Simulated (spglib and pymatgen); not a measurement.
Simulated powder pattern, Fe Kα, λ = 1.93735 Å (kinematic, ideal powder, no thermal factors, no anomalous dispersion; the 14 strongest lines at most, above 1 %, up to 2θ = 90°):

```
2θ (°)  I/Imax (%)
------  ----------
17.61           16
25.11          8.1
27.91           20
30.80          6.7
35.52          9.0
37.89          100
39.88           56
40.17          6.9
51.53           15
57.67          9.4
59.33           12
67.08           23
76.65           18
88.09           11
```

To which candidate does the pattern belong?
A) Tl2TeBr6, P4/mnc (No. 128), a = b = 7.3810 Å, c = 11.1199 Å, α = β = γ = 90.00°
B) Tl4HgBr6, P4/mnc (No. 128), a = b = 8.9820 Å, c = 8.9136 Å, α = β = γ = 90.00°
C) Tl6SBr4, P4/mnc (No. 128), a = b = 9.0088 Å, c = 9.5673 Å, α = β = γ = 90.00°
D) Tl10Hg3Cl16, I4/m (No. 87), a = b = 8.4600 Å, c = 23.9558 Å, α = β = γ = 90.00°

B, Tl4HgBr6, P4/mnc (No. 128), a = b = 8.9820 Å, c = 8.9136 Å, α = β = γ = 90.00°

Other candidates: Tl6SBr4, DFT-relaxed, Materials Project mp-28518; Tl2TeBr6, DFT-relaxed, Materials Project mp-31076; Tl10Hg3Cl16, DFT-relaxed, Materials Project mp-573974.

Structure: Materials Project mp-27293, relaxed with DFT. Analysis: spglib and pymatgen, 0.01 Å.
